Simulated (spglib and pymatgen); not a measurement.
Space group P6₃/mmc (No. 194); a = b = 3.698 Å, c = 16.338 Å, α = β = 90.00°, γ = 120.00°

```tsv
atom	site	symmetry	x	y	z
Y	4f	3m.	0.6667	0.3333	0.0887
C	2b	-6m2	0.0000	0.0000	0.2500
N	4e	3m.	0.0000	0.0000	0.1749
O	4f	3m.	0.3333	0.6667	0.0517
```

Q: List all atoms of the conventional cell.

A: 14 atoms, in fractional coordinates:

| atom | x | y | z |
|---|---|---|---|
| Y | 0.3333 | 0.6667 | 0.5887 |
| Y | 0.3333 | 0.6667 | 0.9113 |
| Y | 0.6667 | 0.3333 | 0.0887 |
| Y | 0.6667 | 0.3333 | 0.4113 |
| C | 0.0000 | 0.0000 | 0.2500 |
| C | 0.0000 | 0.0000 | 0.7500 |
| N | 0.0000 | 0.0000 | 0.1749 |
| N | 0.0000 | 0.0000 | 0.3251 |
| N | 0.0000 | 0.0000 | 0.6749 |
| N | 0.0000 | 0.0000 | 0.8251 |
| O | 0.3333 | 0.6667 | 0.0517 |
| O | 0.3333 | 0.6667 | 0.4483 |
| O | 0.6667 | 0.3333 | 0.5517 |
| O | 0.6667 | 0.3333 | 0.9483 |

Structure: Materials Project mp-558658, relaxed with DFT. Worked out with spglib and pymatgen to 0.01 Å.
